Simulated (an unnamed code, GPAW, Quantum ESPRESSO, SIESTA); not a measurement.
# One structure in several programs: NaMg₆Cd (P1, 8 atoms in the cell)

Self-consistent single point.

```
CELL_PARAMETERS angstrom
      5.24289     0.00000     0.00000
      0.00000     3.22922     5.55255
      0.00000    -3.22922     5.55255
ATOMIC_POSITIONS crystal
  Na 0.01125 0.82899 0.82427
  Mg 0.02475 0.35689 0.83411
  Mg 0.98372 0.84593 0.31957
  Mg 0.00263 0.30686 0.35973
  Mg 0.50537 0.18864 0.66041
  Mg 0.49123 0.64673 0.19691
  Mg 0.49636 0.16469 0.14862
  Cd 0.48470 0.66127 0.65637
```

All programs got the same cell, k-point mesh and kind of occupations (in the unnamed code's words: kpoints.mp_grid.grid = 3 3 3; scf.occupations.method = gaussian; scf.occupations.width = 0.2 eV); potentials, basis and cutoffs are each program's usual ones.

```csv
code,model,pressure (GPa),largest force (eV/Å),cutoff
unnamed code,"PBEsol, PAW files made with PBE",-0.35,0.537,default
Quantum ESPRESSO,"PBEsol, GBRV 1.5 ultrasoft (PBESOL) pseudopotentials",-0.39,0.538,40 Ry
SIESTA,"GGA PBEsol, numerical atomic orbitals DZP, PseudoDojo PBEsol standard norm-conserving potentials (rewritten from UPF to PSML)",-0.15,0.789,grid 350 Ry
GPAW,"PBEsol, GPAW PAW datasets PBEsol (made by gpaw-setup)",-0.40,0.534,850 eV
```

Size of the force on each atom (eV/Å): Sizes of forces hide their directions.

```csv
code,Na1,Mg2,Mg3,Mg4,Mg5,Mg6,Mg7,Cd8
unnamed code,0.368,0.537,0.192,0.459,0.483,0.483,0.394,0.406
Quantum ESPRESSO,0.369,0.538,0.191,0.460,0.484,0.484,0.396,0.407
SIESTA,0.456,0.789,0.369,0.642,0.771,0.740,0.597,0.668
GPAW,0.367,0.534,0.194,0.460,0.481,0.481,0.395,0.398
```

The spread over the programs that give each value: pressure within 0.25 GPa; largest force within 0.255 eV/Å.

The starting cell comes from a database of computed structures (which also holds hypothetical and non-ambient phases and stackings), without a prior relaxation at this level. Its atoms were displaced at random from the sites of space group no. 38. On the unnamed code's run: Without a gap this mesh is coarse (it stands for a supercell whose shortest vector is 16 Å).

Q: Why do the programs differ, and what cannot be compared?

A: Differences of this kind can come from the potentials, where these differ, and from what each basis and cutoff leave unconverged. The valence holds different numbers of electrons (unnamed code 89, Quantum ESPRESSO 81, SIESTA 89, GPAW 79). The zero of total energies and Fermi levels follows the potentials and each program's conventions, so they are not compared here. SIESTA uses small atom-centred bases, whose incompleteness enters pressures, forces and empty levels differently from a plane-wave cutoff. The unnamed code's pressure is given at a fixed set of plane waves, as the other plane-wave codes print theirs. In the force vectors, SIESTA (by 0.293) lies more than 0.08 eV/Å from the median of the plane-wave programs.

The shared mesh is coarse (it stands for a supercell whose shortest vector is 16 Å), so the values are not converged in it.

Left out of this page: ABINIT (failed or unconverged); CP2K (unsound by tests on forces, stress, charge or solver warnings); FLEUR (not drawn, or without a comparable value).

Keys are those of the unnamed code.
